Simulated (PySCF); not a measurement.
Gas-phase reaction: SiH + 2 H + F ⇌ SiH₃F

Method: PySCF energies plus ideal-gas RRHO corrections (1 bar). The comparison is the NASA 1993 polynomial table, which mixes measured and estimated data. After a fit of one offset per element over all species, the range-separated, M06-2X, PBE0/def2-QZVP and CCSD(T)/def2-TZVPP enthalpies, where run, lie to one side of the table for SiH₃F (+16 kJ/mol): a fault of the table's entry, another state or a shared error of the levels is possible; this was not checked at source. † marks an energy on the PBE0/def2-TZVP geometry and frequencies; other levels use their own. MP2 and CCSD(T) freeze the core. 6-31G* has spherical d functions here. Open shells (unrestricted): SiH (multiplicity 2, electronic degeneracy 4), H (multiplicity 2), F (multiplicity 2, electronic degeneracy 6); the rest are closed-shell singlets. Spin-orbit splitting is ignored; it lowers the true energy and changes the entropy of SiH, F. For this reaction the table lies outside the span of B3LYP, CCSD(T), M06-2X, MP2, PBE0, r2SCAN, ωB97M-V, ωB97X-V in their largest bases here; which side is off was not settled. MP2 isn't extrapolated to the basis-set limit; its ΔH°(298 K) is -1175.3 kJ in def2-SVP and -1246.5 kJ in def2-TZVPP. CCSD(T) isn't extrapolated to the basis-set limit; its ΔH°(298 K) is -1152.7 kJ in def2-SVP and -1217.6 kJ in def2-TZVPP. The harmonic model lacks anharmonicity and excited electronic states, which grow with temperature; levels with a mode under 35 cm⁻¹ are left out. The table's entry may be an old estimate for SiH, SiH₃F (not checked at source).

```csv
level,"ΔH°(298 K), kJ",minus table,"ΔG°(800 K), kJ"
table,-1268.6,-,-980.3
CCSD(T)/def2-SVP†,-1152.7,115.9,-863.4
HF/6-31G*,-941.5,327.1,-650.5
HF/def2-TZVP†,-970.6,298.0,-681.4
M06-2X/def2-TZVP†,-1233.9,34.7,-944.6
MP2/def2-SVP†,-1175.3,93.3,-886.1
MP2/def2-TZVPP†,-1246.5,22.1,-957.3
PBE0/def2-SVP†,-1183.5,85.1,-894.3
PBE0/def2-TZVP,-1206.2,62.4,-916.9
r2SCAN/def2-TZVP†,-1236.4,32.2,-947.2
```
